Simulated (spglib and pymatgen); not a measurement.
A powder of Cd$_{4}$SF$_{6}$ is trigonal.

Simulated powder pattern, Cu Kα1, λ = 1.54056 Å (kinematic, ideal powder, no thermal factors, no anomalous dispersion; the 18 strongest lines at most, above 1 %, up to 2θ = 90°):

```
2θ (°)  I/Imax (%)
------  ----------
26.77           27
28.28           39
28.90          100
31.18           31
32.53           10
37.26          8.9
42.80           22
46.49           60
48.96           27
53.35           22
55.31           35
55.68           15
69.81          8.2
73.42          8.0
75.38           12
77.82           11
86.25          8.8
88.08          8.6
```

Task: Index the lines and give the lattice centring and cell parameters.

Result: Centring R, a = 3.9033 Å, b = 3.9033 Å, c = 37.8370 Å, α = 90.00°, β = 90.00°, γ = 120.00°. Lines: 26.77° (0 1 -1 2), 28.28° (0 0 0 12), 28.90° (0 1 -1 5), 31.18° (1 0 -1 7), 32.53° (0 1 -1 8), 37.26° (0 1 -1 11), 42.80° (0 1 -1 14), 46.49° (1 1 -2 0), 48.96° (0 1 -1 17), 53.35° (1 0 -1 19), 55.31° (1 1 -2 12), 55.68° (2 0 -2 5), 69.81° (2 0 -2 17), 73.42° (0 2 -2 19), 75.38° (1 2 -3 5), 77.82° (1 1 -2 24), 86.25° (3 0 -3 0), 88.08° (1 2 -3 17). The structure behind the pattern has space group R-3m, hexagonal axes (No. 166); the lines alone need not fix it.

Structure: Materials Project mp-1021492, relaxed with DFT. Worked out with spglib and pymatgen to 0.01 Å.
